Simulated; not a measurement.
**Habitual settings against a tight run: Ba2S3 (P1, 10 atoms in the cell)**

Self-consistent single point.

```
CELL_PARAMETERS angstrom
     -3.04730     3.04730     8.07553
      3.04730    -3.04730     8.07553
      3.04730     3.04730    -8.07553
ATOMIC_POSITIONS crystal
  Ba 0.71622 0.73111 0.02429
  Ba 0.44847 0.96128 0.49213
  Ba 0.30214 0.31406 0.02964
  Ba 0.05275 0.56271 0.51060
  S  0.88264 0.71276 0.80634
  S  0.46013 0.13185 0.31132
  S  0.90060 0.05933 0.18979
  S  0.81339 0.13513 0.67091
  S  0.24804 0.72899 0.47981
  S  0.50001 0.48715 0.98517
```

Method of the run: LDA (PW92), PAW files made with PBE (plane waves).

Base settings: basis.ecutwfc = 420 eV; kpoints.mp_grid.grid = 3 3 4; hamiltonian.xc = lda; hamiltonian.pseudopotentials = {kind: paw} (the program's default PAW files); scf.occupations.method = gaussian; scf.occupations.width = 0.02 eV.

Tight run (finer mesh or higher cutoff; not a proven limit): basis.ecutwfc: 420 eV → 590 eV; kpoints.mp_grid.grid: 3 3 4 → 5 5 6; scf.convergence.dr2_threshold: default (1e-07 eV) → 1e-09 eV. It gave top of the valence band (on the code's own zero) 6.08 eV; gap on the k-point mesh 1.11 eV; pressure -3.84 GPa; largest force (vector length) 0.993 eV/Å.

Quick runs, as changes from the base:
- A: the base itself
- B: basis.ecutwfc: 420 eV → 210 eV; kpoints.mp_grid.grid: 3 3 4 → 4 4 4; hamiltonian.xc: lda → pbesol; kpoints.mp_grid.shift: default → 0.5 0.5 0.5 [PBEsol]
- C: basis.ecutwfc: 420 eV → 335 eV; kpoints.mp_grid.grid: 3 3 4 → 2 2 2; scf.occupations.width: 0.02 eV → 0.5 eV; kpoints.mp_grid.shift: default → 0.5 0.5 0.5
- D: basis.ecutwfc: 420 eV → 210 eV; kpoints.mp_grid.grid: 3 3 4 → 2 2 2
- E: basis.ecutwfc: 420 eV → 250 eV; kpoints.mp_grid.grid: 3 3 4 → 1 1 1; hamiltonian.xc: lda → pbesol; scf.convergence.dr2_threshold: default (1e-07 eV) → 0.001 eV [PBEsol]

Energies are extrapolated to zero smearing width, which holds to low order in the width alone.

Dashes: energy of B, E, another energy zero; gap of C, left out as unsure on this mesh or at this smearing.

Gaps are read on each run's own mesh, which may miss the band edges.

† marks runs with another functional, U, potentials or spin treatment: their distance from the tight run is not a convergence error alone.

The count of work is k-points × plane waves × bands × iterations; it is no time. 

Pressures in the table are the program's without its Pulay estimate, at a fixed set of plane waves; the tight run's value above holds the estimate.

The starting cell comes from a database of computed structures (which also holds hypothetical and non-ambient phases and stackings), without a prior relaxation at this level. Its atoms were displaced at random from the sites of space group no. 109. In the base run, with a pressure of about -4 GPa the cell is away from its equilibrium volume at this level.

```tsv
run	energy less tight (meV/atom)	pressure less tight (GPa)	largest miss in a force vector (eV/Å)	gap on the mesh less tight (eV)	count of work / tight
A	1.3	-0.02	0.002	0.045	0.12
B†	–	-10.04	0.117	0.088	0.072
C	20.0	-0.23	0.116	–	0.019
D	573.0	-11.93	0.165	0.031	0.018
E†	–	-2.41	1.720	1.701	0.0020
```

Among the runs at the tight run's level, the energy misses run from 1.3 to 573.0 meV/atom.

Left out of this page: 1 run of the series outside the window shown, repeating another row's setting, or not comparable.

Keys are those of the program.
